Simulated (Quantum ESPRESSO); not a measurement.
# Habitual settings against a tight run: Sr3CdO4 (P1, 8 atoms in the cell)

Self-consistent single point.

```
Sr3CdO4
1.0
    5.06238     0.00000     0.00000
    0.00000     5.06238     0.00000
    0.00000     0.00000     5.06238
Sr Cd O
3 1 4
Direct
  0.50658   0.99853   0.49215
  0.00497   0.50060   0.50221
  0.49760   0.49643   0.99601
  0.99754   0.00388   0.00397
  0.49937   0.49773   0.50580
  0.49437   0.99100   0.99940
  0.00495   0.50774   0.99968
  0.99462   0.00409   0.50078
```

Computed with LDA (PZ), GBRV 1.5 ultrasoft (LDA) pseudopotentials (plane waves; Quantum ESPRESSO 7.5).

Base settings: ecutwfc = 40 Ry; ecutrho = 200 Ry; occupations = smearing; smearing = fd; degauss = 0.0036749 Ry; potentials = {Sr: sr_lda_v1.uspp.F.UPF, Cd: cd_lda_v1.uspp.F.UPF, O: o_lda_v1.2.uspp.F.UPF}; K_POINTS = automatic 4 4 4 0 0 0; conv_thr = 1e-10 Ry; mixing_beta = 0.7.

Tight run (finer mesh or higher cutoff; not a proven limit): ecutwfc: 40 Ry → 56 Ry; ecutrho: 200 Ry → 280 Ry; conv_thr: 1e-10 Ry → 7.3e-11 Ry; K_POINTS: automatic 4 4 4 0 0 0 → automatic 6 6 6 0 0 0. It gave top of the valence band (on the code's own zero) 7.81 eV; gap on the k-point mesh 0.46 eV; pressure -5.92 GPa; largest force (vector length) 0.337 eV/Å.

Quick runs, as changes from the base:
- A: the base itself
- B: ecutwfc: 40 Ry → 32 Ry; ecutrho: 200 Ry → 160 Ry; conv_thr: 1e-10 Ry → 7.3e-06 Ry; K_POINTS: automatic 4 4 4 0 0 0 → automatic 2 2 2 1 1 1
- C: ecutwfc: 40 Ry → 20 Ry; ecutrho: 200 Ry → 100 Ry
- D: ecutwfc: 40 Ry → 20 Ry; ecutrho: 200 Ry → 100 Ry; degauss: 0.0036749 Ry → 0.019992 Ry; K_POINTS: automatic 4 4 4 0 0 0 → automatic 2 2 2 0 0 0
- E: ecutwfc: 40 Ry → 24 Ry; ecutrho: 200 Ry → 120 Ry; smearing: fd → mp; degauss: 0.0036749 Ry → 0.036749 Ry; K_POINTS: automatic 4 4 4 0 0 0 → automatic 6 6 6 1 1 1

Energies are extrapolated to zero smearing width, which holds to low order in the width alone (under cold and Methfessel-Paxton smearing the free energy itself is taken).

Dashes: pressure of B, not trusted under this conv_thr with d or f elements; time of B, C, D, under 30 s; gap of D, E, no gap found.

Gaps are read on each run's own mesh, which may miss the band edges.

The count of work is k-points × plane waves × bands × iterations; it is no time. Core times come from one kind of shared machine and are given to one figure; runs under 30 s give none.

The starting cell comes from a database of computed structures (which also holds hypothetical and non-ambient phases and stackings), without a prior relaxation at this level. Its atoms were displaced at random from the sites of space group no. 221. In the base run, with a pressure of about -6 GPa the cell is away from its equilibrium volume at this level.

```csv
run,energy less tight (meV/atom),pressure less tight (GPa),largest miss in a force vector (eV/Å),gap on the mesh less tight (eV),count of work / tight,core time / tight (rough)
A,10.4,0.27,0.001,-0.004,0.19,0.2
B,14.3,–,0.063,3.053,0.010,–
C,1790.8,-72.54,0.068,-0.144,0.065,–
D,1796.9,-69.84,0.067,–,0.015,–
E,529.2,-25.46,0.011,–,0.27,0.2
```

Among the runs at the tight run's level, the energy misses run from 10.4 to 1796.9 meV/atom.

Left out of this page: 1 run of the series unsound by tests on forces, stress, charge or solver warnings.
